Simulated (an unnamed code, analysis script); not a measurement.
Records of electronic-structure calculations.

AlCo: how near to magnetism. It takes space group Pm-3m (No. 221, cubic). The conventional cell has a = 2.819 Å, b = 2.819 Å, c = 2.819 Å, α = 90.00°, β = 90.00°, γ = 90.00°. Nearest to Al lie 8 Co at 2.44 Å. Co has 8 Al at 2.44 Å nearest. Farther neighbours are not listed. The calculation used PBE, PAW set soft_1; collinear runs at fixed total moment and in a field on the spins (and 4 further levels or steps) in the unnamed code and analysis script 1, with cutoff 420 eV, 14×14×14 k-mesh, Fermi-Dirac occupations, smearing width 0.05 eV in one of its runs. The state of the free run is non-magnetic and the net moment of the free run is 0 μB. The energy of the free run from the state without spin is 0 meV a cell. The lowest of the fixed moments tried is M = 0 μB, 0 meV and the dM/dB between 0 and 300 T is 0.0896 μB a cell per 1000 T. From parallel starts in this cell no moment survives, so no ferromagnetic state is found at this level (opposed orders were not tried), and it is far: a cell moment of 0.5 μB costs 90 meV. E(M) is lowest at M = 0 and costs 632 meV at 1.5 μB. In doubt: the program's search for lower states was switched off, so a lower magnetic state than those reached may exist.

Wall times in the study that this comes from, which may hold more runs than are used here (unnamed code, SCF, AlCo, 2 atoms, cutoff 420 eV), on shared hosts:

| level | k-mesh | hardware | runs | wall time |
| --- | --- | --- | --- | --- |
| PBE, spin-polarised | 12×12×12 | 2 threads of Arm Neoverse V1 | 1 | 3.5 s |
| PBE, spin-polarised | 14×14×14 | 2 threads of Arm Neoverse V1 | 1 | 4.6 s |
| PBE | 14×14×14 | 1 thread of Arm Neoverse V1 | 2 | 2.2 to 2.3 s each |
| PBE, spin-polarised | 14×14×14 | 1 thread of Arm Neoverse V1 | 13 | 4.7 to 7.1 s each |

[Hosts, paths, dates, database ids (printed as entryN), source tags and the programs' standing remarks are cut or masked in the printed files.]
